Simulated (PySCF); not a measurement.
**A small calculation by hand: dipole moment from atomic charges**

BH₃OSe, SMILES OB[SeH]. Atoms are numbered in the order given.

```xyz
6

B     -0.5764    -1.1026     0.0000
H     -1.7576    -1.2711     0.0000
O      0.2264    -2.1852     0.0000
H      1.1677    -1.9942     0.0000
Se     0.0061     0.7578     0.0000
H      1.4539     0.4933     0.0000
```
Charge 0, spin multiplicity 1.

Geometry: PBE0-D3(BJ)/def2-TZVP. Other conformers were not sampled.

Charges (e) from PBE/def2-TZVPD run with PySCF:

```csv
atom,ESP fit,IAO
B1,0.102,0.054
H2,0.046,0.020
O3,-0.474,-0.482
H4,0.398,0.371
Se5,-0.184,-0.008
H6,0.113,0.044
```

The dipole moment of the full density is 1.72 D.

What dipole moment does each set of point charges give, and which comes closer to that of the density?


μ = Σ q r, and 1 e Å = 4.8032 D.
ESP fit: Σ q r = (0.381, -0.013, 0.000) e Å, |μ| = 1.83 D.
IAO: Σ q r = (0.322, 0.244, 0.000) e Å, |μ| = 1.94 D.
ESP fit comes closer in size. Point charges leave out the atoms' own dipoles (lone pairs, polarised bonds); fits to the potential absorb them, partitions of the density don't.
